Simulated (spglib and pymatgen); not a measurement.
Rb₃BiF₆: cubic, a = 9.7151 Å, b = 9.7151 Å, c = 9.7151 Å, α = 90.00°, β = 90.00°, γ = 90.00°.

Question: Compute d for (-1 1 2) and (221) and their interplanar angle.

Answer: d(-1 1 2) = 3.966 Å, d(221) = 3.238 Å, angle between normals 74.2°; both lie in the zone [-3 5 -4].

Question: Compute d for (132) and (3 -2 0) and their interplanar angle.

Answer: d(132) = 2.596 Å, d(3 -2 0) = 2.694 Å, angle between normals 102.8°; both lie in the zone [4 6 -11].

Question: Give the spacings of the planes (2 -1 0) and (1 -1 3) and the angle between them.

Answer: d(2 -1 0) = 4.345 Å, d(1 -1 3) = 2.929 Å, angle between normals 66.1°; both lie in the zone [-3 -6 -1].

The structure is the DFT-relaxed one (GGA, GGA+U or r2SCAN) of Materials Project entry mp-1113922. Worked out with spglib and pymatgen to 0.01 Å.
